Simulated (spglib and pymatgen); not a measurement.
```cif
data_Bi2La2O16V4
_chemical_formula_sum 'La2 V4 Bi2 O16'
_space_group_name_H-M_alt 'I-4m2'
_space_group_IT_number 119
_space_group_name_Hall 'I -4 -2'
_cell_length_a 7.46125
_cell_length_b 7.46125
_cell_length_c 6.56681
_cell_angle_alpha 90.000
_cell_angle_beta 90.000
_cell_angle_gamma 90.000
loop_
_atom_site_label
_atom_site_type_symbol
_atom_site_symmetry_multiplicity
_atom_site_Wyckoff_symbol
_atom_site_fract_x
_atom_site_fract_y
_atom_site_fract_z
_atom_site_occupancy
La1 La 2 d 0.50000 0.00000 0.25000 1
V1 V 2 c 0.00000 0.50000 0.25000 1
V2 V 2 b 0.00000 0.00000 0.50000 1
Bi1 Bi 2 a 0.00000 0.00000 0.00000 1
O1 O 8 i 0.00000 0.31914 0.08176 1
O2 O 8 i 0.17885 0.00000 0.33001 1
```

List the strongest reflections for neutron radiation (λ = 1.5401 Å).

Simulated powder pattern, neutron, λ = 1.5401 Å (kinematic, ideal powder, no thermal factors, coherent scattering alone; the 30 strongest lines at most, above 1 %, up to 2θ = 90°):

```
2θ (°)  I/Imax (%)          hkl
------  ----------  -----------
17.97           22        (101)
23.82           45        (200)
33.94          7.1        (220)
36.41           71        (202)
38.67          100        (301)
43.01           67        (103)
45.93           81        (321)
47.39           44        (312)
48.77           25        (400)
49.76          5.3        (213)
55.89          6.8        (303)
56.69           18        (402)
59.57           47        (332)
61.61           11        (323)
62.36          4.3        (422)
63.90           58  (431)+(501)
67.02           12        (413)
67.07           21        (224)
69.22          4.4        (521)
69.70           40        (314)
76.52           37        (600)
77.30           39  (503)+(433)
78.12           34        (215)
80.46           13        (532)
81.50          9.2        (620)
82.26          7.7        (523)
82.30           23        (424)
87.83           33        (622)
87.96           19        (325)
89.21           57        (631)
```

The structure is the DFT-relaxed one (GGA, GGA+U or r2SCAN) of Materials Project entry mp-1222712. Worked out with spglib and pymatgen to 0.01 Å.
